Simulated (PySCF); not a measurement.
Gas-phase reaction: 3 SiH₂(NH₂)₂ → 2 H₃SiNH₂ + Si(NH₂)₄

Energies from PySCF (xtb for GFN2), thermal terms from the rigid-rotor harmonic-oscillator model, ideal gas at 1 bar. † marks an energy on the PBE0/def2-TZVP geometry and frequencies; other levels use their own. MP2 freezes the core. 6-31G* has spherical d functions here. All species are closed-shell singlets. No R ln 2 is added for the mirror-image form of SiH₂(NH₂)₂. SiH₂(NH₂)₂, H₃SiNH₂, Si(NH₂)₄: computed as isolated molecules; such fragments, hydroxides, amides, oligomers or adducts are transient or little studied in the gas. MP2 isn't extrapolated to the basis-set limit; its ΔH°(298 K) is -17.2 kJ in def2-SVP and -16.6 kJ in def2-TZVPP. The harmonic model lacks anharmonicity and excited electronic states, which grow with temperature; levels with a mode under 35 cm⁻¹ are left out. Internal rotation in SiH₂(NH₂)₂, H₃SiNH₂, Si(NH₂)₄ is treated as a harmonic vibration of one conformer, which makes the entropy rough.

```
level               ΔE electronic, kJ  ΔH°(298 K), kJ  ΔS°(298 K), J/K  ΔG°(600 K), kJ
------------------  -----------------  --------------  ---------------  --------------
GFN2-xTB                           32              31               10              25
HF/6-31G*                         -17             -18               -4             -16
HF/def2-TZVP†                     -11             -12               -4              -9
MP2/def2-SVP†                     -17             -17               -4             -15
MP2/def2-TZVPP†                   -16             -17               -4             -14
PBE/def2-SVP                      -11             -12                0             -12
PBE0/def2-TZVP                    -12             -12               -4             -10
r2SCAN/def2-TZVP†                 -13             -14               -4             -12
ωB97X-V/def2-TZVP†                -15             -15               -4             -13
```
ΔH° is lowest at HF/6-31G* and highest at GFN2-xTB. No reference value is set beside these.
